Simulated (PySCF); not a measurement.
Gas-phase reaction: Si₂O₂ + 4 H₂O = 2 H₃SiOH + 2 O₂

Energies from PySCF (xtb for GFN2), thermal terms from the rigid-rotor harmonic-oscillator model, ideal gas at 1 bar. † marks an energy on the PBE0/def2-TZVP geometry and frequencies; other levels use their own. MP2 and CCSD(T) freeze the core. 6-31G* has spherical d functions here. Open shells (unrestricted): O₂ (multiplicity 3); the rest are closed-shell singlets. GFN2 has no spin-polarisation term. B3LYP is the form with VWN-RPA correlation. Si₂O₂, H₃SiOH: computed as isolated molecules; such fragments, hydroxides, amides, oligomers or adducts are transient or little studied in the gas. MP2 isn't extrapolated to the basis-set limit; its ΔH°(298 K) is 666.5 kJ in def2-SVP and 821.8 kJ in def2-TZVPP. CCSD(T) isn't extrapolated to the basis-set limit; its ΔH°(298 K) is 645.2 kJ in def2-SVP and 778.3 kJ in def2-TZVPP. The harmonic model lacks anharmonicity and excited electronic states, which grow with temperature; levels with a mode under 35 cm⁻¹ are left out. Internal rotation in H₃SiOH is treated as a harmonic vibration of one conformer, which makes the entropy rough.

```
level              ΔE electronic, kJ  ΔH°(298 K), kJ  ΔS°(298 K), J/K  ΔG°(1400 K), kJ
-----------------  -----------------  --------------  ---------------  ---------------
B3LYP/6-31G*                     594             562             -105              699
BLYP/def2-TZVP†                  715             679             -100              809
CCSD(T)/def2-SVP†                681             645             -100              775
GFN2-xTB                         947             918             -105             1051
HF/def2-TZVP†                    610             574             -100              704
M06-2X/def2-TZVP†                805             769             -100              899
MP2/def2-SVP†                    703             667             -100              797
MP2/def2-TZVPP†                  858             822             -100              952
PBE0/def2-QZVP†                  766             730             -100              860
```
ΔH° is lowest at B3LYP/6-31G* and highest at GFN2-xTB. No reference value is set beside these.
